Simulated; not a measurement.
**Habitual settings against a tight run: Y₂In₃Pb₃ (P1, 8 atoms in the cell)**

Self-consistent single point.

```yaml
crystal:
  lattice:
    - [4.80200, 0.00000, 0.00000]
    - [0.00000, 4.81311, 0.00000]
    - [0.00000, 0.00000, 9.51312]
  atoms:
    - { symbol: Y, position: [0.99444, 0.99995, 0.25626] }
    - { symbol: Y, position: [0.99768, 0.99644, 0.75281] }
    - { symbol: In, position: [0.50462, 0.49761, 0.25531] }
    - { symbol: In, position: [0.50471, 0.49862, 0.74959] }
    - { symbol: In, position: [0.00676, 0.49580, 0.50039] }
    - { symbol: Pb, position: [0.99337, 0.50790, 0.99621] }
    - { symbol: Pb, position: [0.50873, 0.99794, 0.49426] }
    - { symbol: Pb, position: [0.48970, 0.00575, 0.99517] }
```

Level of theory: PBEsol, PAW files made with PBE (plane waves).

Base settings: basis.ecutwfc = 420 eV; kpoints.mp_grid.grid = 4 4 2; hamiltonian.xc = pbesol; hamiltonian.pseudopotentials = {kind: paw} (the program's default PAW files); scf.occupations.method = cold; scf.occupations.width = 0.136 eV.

Tight run (finer mesh or higher cutoff; not a proven limit): basis.ecutwfc: 420 eV → 590 eV; kpoints.mp_grid.grid: 4 4 2 → 6 6 3; scf.convergence.dr2_threshold: default (1e-07 eV) → 1e-09 eV. It gave Fermi level (on the code's own zero) 11.21 eV; pressure -3.08 GPa; largest force (vector length) 0.399 eV/Å.

Quick runs, as changes from the base:
- A: the base itself
- B: basis.ecutwfc: 420 eV → 210 eV; kpoints.mp_grid.grid: 4 4 2 → 2 2 2; hamiltonian.xc: pbesol → lda; scf.occupations.method: cold → methfessel_paxton; scf.occupations.width: 0.136 eV → 0.5 eV [LDA (PW92)]
- C: basis.ecutwfc: 420 eV → 295 eV; kpoints.mp_grid.grid: 4 4 2 → 4 4 4; scf.convergence.dr2_threshold: default (1e-07 eV) → 0.001 eV

Energies are extrapolated to zero smearing width, which holds to low order in the width alone.

Dashes: energy of B, another energy zero.

† marks runs with another functional, U, potentials or spin treatment: their distance from the tight run is not a convergence error alone.

The count of work is k-points × plane waves × bands × iterations; it is no time. 

Pressures in the table are the program's without its Pulay estimate, at a fixed set of plane waves; the tight run's value above holds the estimate.

The starting cell comes from a database of computed structures (which also holds hypothetical and non-ambient phases and stackings), without a prior relaxation at this level. Its atoms were displaced at random from the sites of space group no. 47. In the base run, with a pressure of about -3 GPa the cell is away from its equilibrium volume at this level.

| run | energy less tight (meV/atom) | pressure less tight (GPa) | largest miss in a force vector (eV/Å) | count of work / tight |
|---|---|---|---|---|
| A | 0.4 | -0.01 | 0.103 | 0.19 |
| B† | – | -92.80 | 0.456 | 0.025 |
| C | 40.2 | -2.96 | 0.081 | 0.12 |

Among the runs at the tight run's level, the energy misses run from 0.4 to 40.2 meV/atom.

Left out of this page: 3 runs of the series outside the window shown, repeating another row's setting, or not comparable.

Keys are those of the program.
